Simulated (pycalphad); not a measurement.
## Phase fractions of Ta-4.42Al (at.%)

CALPHAD calculation (pycalphad, COST 507 light-alloy database (1999)), 1 atm. No gas phase is included, though pure Al would boil below 3050 K. The data set is of 1999 and partly superseded. Amounts are mole fractions of atoms. Kinetics are ignored, which matters at the lower temperatures.

| T (K) | bcc | liquid | SIGMA |
|---|---|---|---|
| 3050 | 0.751 | 0.249 | - |
| 2950 | 0.860 | 0.140 | - |
| 2850 | 0.924 | 0.076 | - |
| 2750 | 0.974 | 0.026 | - |
| 2650 | 1.000 | - | - |
| 1500 | 0.985 | - | 0.015 |
| 1400 | 0.957 | - | 0.043 |
| 1300 | 0.932 | - | 0.068 |
| 1200 | 0.911 | - | 0.089 |
| 1100 | (withheld) | - | (withheld) |
| 1000 | 0.877 | - | 0.123 |
| 900 | 0.864 | - | 0.136 |
| 800 | (withheld) | - | (withheld) |
| 700 | 0.846 | - | 0.154 |
| 600 | 0.840 | - | 0.160 |
| 500 | 0.836 | - | 0.164 |

**Question.** What belongs in the gaps?

**Answer.** 
- 1100, bcc: 0.892
- 1100, SIGMA: 0.108
- 800, bcc: 0.854
- 800, SIGMA: 0.146

Database names, with the compositions (at.%) that they take in these runs: SIGMA: Ta 73 Al 27.
